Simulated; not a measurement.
Diatomics of Na, each in the spin that came lowest. No spin–orbit coupling or, up to Kr, relativity; singlets restricted; seven-point fits.

The comparison level is CCSD(T)/def2-QZVPP. Frozen inner cores.

Computed with the unnamed code.

**Question.** Order NaF (2S+1 = 1), NaC (2S+1 = 4), NaSi (2S+1 = 4), Na2 (2S+1 = 1), NaLi (2S+1 = 1), NaCl (2S+1 = 1) by the harmonic frequency ω_e at the comparison level, lowest first.

**Answer.** Na2 (2S+1 = 1) (165 cm⁻¹), NaLi (2S+1 = 1) (253 cm⁻¹), NaSi (2S+1 = 4) (267 cm⁻¹), NaCl (2S+1 = 1) (372 cm⁻¹), NaC (2S+1 = 4) (454 cm⁻¹), NaF (2S+1 = 1) (544 cm⁻¹)

Coupled-cluster runs raised doubts (unstable or contaminated determinant, T1, other roots) for Na2 (2S+1 = 1), NaLi (2S+1 = 1).
